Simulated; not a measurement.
# Ir(111) with 4 layers of random Ir-Ag, 2x2: scattering by chemical disorder, part 2 of 2

How strongly does chemical disorder scatter in Ir(111) with 4 layers of random Ir-Ag, 2x2?

unnamed code; plane-wave DFT, PBE, PAW files; ballistic transport by layer matching (Landauer), zero bias; PAW set soft_1.

So far. Step 3 (With 8 alloy layers): Over the solved energies the transmission per spin lies between 1.87 and 1.94, out of 5.94 channels of the lead on average (up to 6.14).

### 4. With 12 alloy layers

In 12 layers a share of 0.25 of the sites is given to Ag at random. A fresh draw is used; the growth of the resistance with length is what counts.

System of this step: Ir(111) with 12 layers of random Ir-Ag, 2x2. The cell holds 72 atoms: 60 Ir and 12 Ag. Its edges and angles: a = 5.430 Å, b = 5.430 Å, c = 39.900 Å, α = 90.0°, β = 90.0°, γ = 120.0°. It derives from Ir. Regions: lead, 24 atoms (24 Ir); scattering region, 48 atoms (36 Ir and 12 Ag). The structure is stacked along c, and the current runs across the ab planes.

The input, input.yaml:

```yaml
crystal:
  lattice:
    - [5.4297315514, 0.0, 0.0]
    - [-2.7148657757, 4.7022854592, 0.0]
    - [0.0, 0.0, 39.9002152235]
  atoms:
    - { symbol: Ir, position: [0.0, 0.0, 0.0277777778] }
    - { symbol: Ir, position: [0.0, 0.5, 0.0277777778] }
    - { symbol: Ir, position: [0.5, 0.0, 0.0277777778] }
    - { symbol: Ir, position: [0.5, 0.5, 0.0277777778] }
    - { symbol: Ir, position: [0.1666666667, 0.3333333333, 0.0833333333] }
    - { symbol: Ir, position: [0.1666666667, 0.8333333333, 0.0833333333] }
    - { symbol: Ir, position: [0.6666666667, 0.3333333333, 0.0833333333] }
    - { symbol: Ir, position: [0.6666666667, 0.8333333333, 0.0833333333] }
    - { symbol: Ir, position: [0.3333333333, 0.1666666667, 0.1388888889] }
    - { symbol: Ir, position: [0.3333333333, 0.6666666667, 0.1388888889] }
    - { symbol: Ir, position: [0.8333333333, 0.1666666667, 0.1388888889] }
    - { symbol: Ir, position: [0.8333333333, 0.6666666667, 0.1388888889] }
    - { symbol: Ir, position: [0.0, 0.0, 0.1944444444] }
    - { symbol: Ir, position: [0.0, 0.5, 0.1944444444] }
    - { symbol: Ir, position: [0.5, 0.0, 0.1944444444] }
    - { symbol: Ir, position: [0.5, 0.5, 0.1944444444] }
    - { symbol: Ir, position: [0.1666666667, 0.3333333333, 0.25] }
    - { symbol: Ir, position: [0.1666666667, 0.8333333333, 0.25] }
    - { symbol: Ag, position: [0.6666666667, 0.3333333333, 0.25] }
    - { symbol: Ir, position: [0.6666666667, 0.8333333333, 0.25] }
    - { symbol: Ag, position: [0.3333333333, 0.1666666667, 0.3055555556] }
    - { symbol: Ag, position: [0.3333333333, 0.6666666667, 0.3055555556] }
    - { symbol: Ir, position: [0.8333333333, 0.1666666667, 0.3055555556] }
    - { symbol: Ir, position: [0.8333333333, 0.6666666667, 0.3055555556] }
    - { symbol: Ir, position: [0.0, 0.0, 0.3611111111] }
    - { symbol: Ag, position: [0.0, 0.5, 0.3611111111] }
    - { symbol: Ir, position: [0.5, 0.0, 0.3611111111] }
    - { symbol: Ir, position: [0.5, 0.5, 0.3611111111] }
    - { symbol: Ag, position: [0.1666666667, 0.3333333333, 0.4166666667] }
    - { symbol: Ir, position: [0.1666666667, 0.8333333333, 0.4166666667] }
    - { symbol: Ag, position: [0.6666666667, 0.3333333333, 0.4166666667] }
    - { symbol: Ir, position: [0.6666666667, 0.8333333333, 0.4166666667] }
    - { symbol: Ir, position: [0.3333333333, 0.1666666667, 0.4722222222] }
    - { symbol: Ir, position: [0.3333333333, 0.6666666667, 0.4722222222] }
    - { symbol: Ag, position: [0.8333333333, 0.1666666667, 0.4722222222] }
    - { symbol: Ir, position: [0.8333333333, 0.6666666667, 0.4722222222] }
    - { symbol: Ir, position: [0.0, 0.0, 0.5277777778] }
    - { symbol: Ir, position: [0.0, 0.5, 0.5277777778] }
    - { symbol: Ir, position: [0.5, 0.0, 0.5277777778] }
    - { symbol: Ir, position: [0.5, 0.5, 0.5277777778] }
    - { symbol: Ir, position: [0.1666666667, 0.3333333333, 0.5833333333] }
    - { symbol: Ir, position: [0.1666666667, 0.8333333333, 0.5833333333] }
    - { symbol: Ir, position: [0.6666666667, 0.3333333333, 0.5833333333] }
    - { symbol: Ir, position: [0.6666666667, 0.8333333333, 0.5833333333] }
    - { symbol: Ag, position: [0.3333333333, 0.1666666667, 0.6388888889] }
    - { symbol: Ir, position: [0.3333333333, 0.6666666667, 0.6388888889] }
    - { symbol: Ag, position: [0.8333333333, 0.1666666667, 0.6388888889] }
    - { symbol: Ir, position: [0.8333333333, 0.6666666667, 0.6388888889] }
    - { symbol: Ir, position: [0.0, 0.0, 0.6944444444] }
    - { symbol: Ag, position: [0.0, 0.5, 0.6944444444] }
    - { symbol: Ir, position: [0.5, 0.0, 0.6944444444] }
    - { symbol: Ag, position: [0.5, 0.5, 0.6944444444] }
    - { symbol: Ir, position: [0.1666666667, 0.3333333333, 0.75] }
    - { symbol: Ir, position: [0.1666666667, 0.8333333333, 0.75] }
    - { symbol: Ir, position: [0.6666666667, 0.3333333333, 0.75] }
    - { symbol: Ag, position: [0.6666666667, 0.8333333333, 0.75] }
    - { symbol: Ir, position: [0.3333333333, 0.1666666667, 0.8055555556] }
    - { symbol: Ir, position: [0.3333333333, 0.6666666667, 0.8055555556] }
    - { symbol: Ir, position: [0.8333333333, 0.1666666667, 0.8055555556] }
    - { symbol: Ir, position: [0.8333333333, 0.6666666667, 0.8055555556] }
    - { symbol: Ir, position: [0.0, 0.0, 0.8611111111] }
    - { symbol: Ir, position: [0.0, 0.5, 0.8611111111] }
    - { symbol: Ir, position: [0.5, 0.0, 0.8611111111] }
    - { symbol: Ir, position: [0.5, 0.5, 0.8611111111] }
    - { symbol: Ir, position: [0.1666666667, 0.3333333333, 0.9166666667] }
    - { symbol: Ir, position: [0.1666666667, 0.8333333333, 0.9166666667] }
    - { symbol: Ir, position: [0.6666666667, 0.3333333333, 0.9166666667] }
    - { symbol: Ir, position: [0.6666666667, 0.8333333333, 0.9166666667] }
    - { symbol: Ir, position: [0.3333333333, 0.1666666667, 0.9722222222] }
    - { symbol: Ir, position: [0.3333333333, 0.6666666667, 0.9722222222] }
    - { symbol: Ir, position: [0.8333333333, 0.1666666667, 0.9722222222] }
    - { symbol: Ir, position: [0.8333333333, 0.6666666667, 0.9722222222] }
kpoints:
  mp_grid: { grid: [5, 5, 1] }
hamiltonian:
  xc: pbe
  pseudopotentials: { kind: paw, paw: { folder: soft_1 } }
scf:
  occupations: { method: fermi_dirac, width: 0.1 }
output:
  transmission:
    leads: [[0, 4]]
    kmesh: [10, 10]
    e_range: [-0.05, 0.05]
    de: 0.05
  write_potential: true
  write_density: true
  volumetric_format: npy
```

Command:

```sh
$ dft run input.yaml --threads 4 --pin off --max-ram 15360MiB --backend cpu --events-out ev --progress --plain --runs-dir out
```

Numbers of over 12 decimals in the logs are rounded to 6 here.

The log of the run:

```text
[...]
Crystal: 72 atoms, lattice volume = 1018.738 Å³
Basis set: ecut = 420 eV, 19879 PW (Γ)
Bands: 749, of which v1, the nominal top of the filled ones, is band 624 counted from 1 (623 counted from 0)
Symmetry: 1 space group operations
[...]
k-points: 13 of 25 (time reversal used)
[...]
SCF iter   1: F=—  HF=-807290.764975 eV  |F-HF|=—  |Δ(HF+E_count)|=         —  Δρ=6.51e-2  dr2=1.90e2  ethr=3.10e-3  ⟨swp⟩=5.0  Hψ=29588  notcnv=0  defer=264
[...]
SCF iter  12: F=-807279.845705 eV  HF=-807279.845705 eV  |F-HF|=1.21e-8  |Δ(HF+E_count)|=   6.17e-9  Δρ=2.87e-7  dr2=1.24e-8  ethr=8.01e-12  ⟨swp⟩=7.8  Hψ=27302  notcnv=0
SCF 1 converged in 12 iterations: F = -807279.845705 eV  dr2 = 1.24e-8
[...]
transmission: 376 of 3744 steps passed
transmission: 752 of 3744 steps passed
[...]
transmission: 3744 of 3744 steps passed
SCF converged after 12 iterations
Free energy (F): -807279.845705 eV
[...]
Internal energy: -807277.432655 eV  (E = F + TS)
E sigma→0 (E₀):  -807278.639180 eV
Entropy (-TS):   -2.413049 eV (-33.515 meV/atom)
Fermi energy:    25.001981 eV
[...]
--- Band table (eV; the first three rows and the last of 13) ---
  k-point 0: bands = [... 620 lower, 25.6042, 25.6335, 25.6465, 25.7143, 25.7267, 25.7630, 25.7650, 25.8085, ... 121 higher]
  k-point 1: bands = [... 620 lower, 25.2581, 25.2809, 25.2883, 25.3008, 25.3278, 25.3391, 25.3503, 25.3699, ... 121 higher]
  k-point 2: bands = [... 620 lower, 24.5504, 24.5720, 24.6197, 24.6403, 24.7018, 24.7342, 24.7575, 24.8015, ... 121 higher]
  k-point 12: bands = [... 620 lower, 24.8481, 24.8785, 24.9045, 24.9328, 24.9664, 25.0179, 25.0391, 25.0675, ... 121 higher]
--- Transmission ---
  basis      : 223 plane waves across, 72 finite elements along
  points     : 52, standing for a mesh of 10 x 10
[...]
channels       : 5.780000e0 a spin
[...]
junction   : crystal 0 to crystal 0, 0.70 to 38.38 Å
    transmission   : 1.404908e0 a spin
[...]
```

The job ended after 24 min (4 threads of Intel Xeon Platinum 8259CL at 2.50GHz (Skylake/Cascade Lake), shared host; peak memory 7.9 GiB; 88 min of CPU time).

This step gave:

```yaml
free_energy: -807279.8457 eV
energy_at_zero_smearing: -807278.6392 eV
fermi_energy: 25.00 eV
transmission_per_spin_nearest_the_fermi_level: 1.405
step_of_the_lead_s_potential: 14.4 meV
```

Per spin. The transmission, zone mean by energy, zero at the Fermi level:

```tsv
energy (eV)	transmission, zone mean
-0.0500	1.46
0.0000	1.40
0.0500	1.39
```

Over the solved energies the transmission per spin lies between 1.39 and 1.46, out of 5.94 channels of the lead on average (up to 6.14).

### 5. The fit

This step: plane-wave DFT, PBE, PAW files; ballistic transport by layer matching (Landauer), zero bias; residual resistivity from the slope of the area resistance, atoms on the host's lattice; PAW set soft_1.

Numbers from this step:

```yaml
resistivity: 53.32 µΩ cm
intercept: 0.3075 fΩ m²
scatter_about_the_fit: 0.05535 fΩ m²
```

Resistance, by row:

```tsv
run	length (Å)	T	channels N	RA (fΩ m²)
n4	8.867	2.411	6.02	0.8195
n8	17.73	1.905	5.94	1.175
n12	26.6	1.421	5.94	1.765
```

The area resistance by length of the alloy:

```tsv
length of the alloy (Å)	area resistance (fΩ m²)
8.87	0.819
17.73	1.17
26.60	1.76
```

The area resistance goes from 0.82 to 1.8 fΩ m² between 8.9 and 26.6 Å, a slope of 53 µΩ cm.

By hand from the end points: (1.765 − 0.8195) fΩ m² / (26.60 − 8.87) Å = 53 µΩ cm, since 1 fΩ m² per Å is 1000 µΩ cm.

### 6. Outcome

```json
{
  "resistivity from the slope": "53.3 µΩ cm",
  "area resistance over 8.87 Å": "0.819 fΩ m²",
  "area resistance over 17.7 Å": "1.17 fΩ m²",
  "area resistance over 26.6 Å": "1.76 fΩ m²"
}
```

The slope gives 53 µΩ cm. The points scatter by 0.055 fΩ m² about the line, with one random draw a length in a 2x2 cell, so the slope is a rough value. The lead's own channel count moves between the runs (6.02, 5.94 and 5.94), which shifts RA and the slope too. Read with a model of isotropic scattering on a spherical Fermi surface and the lead's 1.8×10¹⁵ S/m², this slope means a mean free path near 7.7 Å; over these lengths the model's slope is within 3 % of its bulk resistivity. The atoms sit on the host's lattice, so scattering by size misfit is left out. Spin-orbit coupling is left out, which matters for Ir. A lead's potential steps by up to 55 meV from period to period, which the log calls too much, so longer leads could move the result.

[Logs are printed without paths, hosts, clocks, repeated set-up lines and the standing remarks that a program may print on its own settings, such as how far it seeks lower states.]

[Hosts, paths, dates, database ids (printed as entryN), source tags and the programs' standing remarks are cut or masked in the printed files.]
